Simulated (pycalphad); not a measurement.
Effect of Zn content in Al-Sn-Zn

Source of the numbers: pycalphad with the COST 507 light-alloy database (1999); pressure 1 atm. The data set is of 1999 and partly superseded. Phase fractions are per mole of atoms.

```json
[
 {"alloy": "Al-1.76Sn-1.7Zn (at.%)", "liquidus (°C)": "643", "first solid": "FCC_A1", "solidus (°C)": "218", "phases at 307 °C": "FCC_A1 0.98, LIQUID 0.02"},
 {"alloy": "Al-1.76Sn-2.55Zn (at.%)", "liquidus (°C)": "640", "first solid": "FCC_A1", "solidus (°C)": "212", "phases at 307 °C": "FCC_A1 0.98, LIQUID 0.02"},
 {"alloy": "Al-1.76Sn-3.4Zn (at.%)", "liquidus (°C)": "637", "first solid": "FCC_A1", "solidus (°C)": "208", "phases at 307 °C": "FCC_A1 0.98, LIQUID 0.02"},
 {"alloy": "Al-1.76Sn-5.1Zn (at.%)", "liquidus (°C)": "631", "first solid": "FCC_A1", "solidus (°C)": "200", "phases at 307 °C": "FCC_A1 0.98, LIQUID 0.02"},
 {"alloy": "Al-1.76Sn-6.8Zn (at.%)", "liquidus (°C)": "(withheld)", "first solid": "FCC_A1", "solidus (°C)": "(withheld)", "phases at 307 °C": "FCC_A1 0.98, LIQUID 0.02"}
]
```

### Question
Complete the blanks.

### Answer

- Al-1.76Sn-6.8Zn (at.%), liquidus (°C): 625
- Al-1.76Sn-6.8Zn (at.%), solidus (°C): 197

FCC_A1 is fcc.
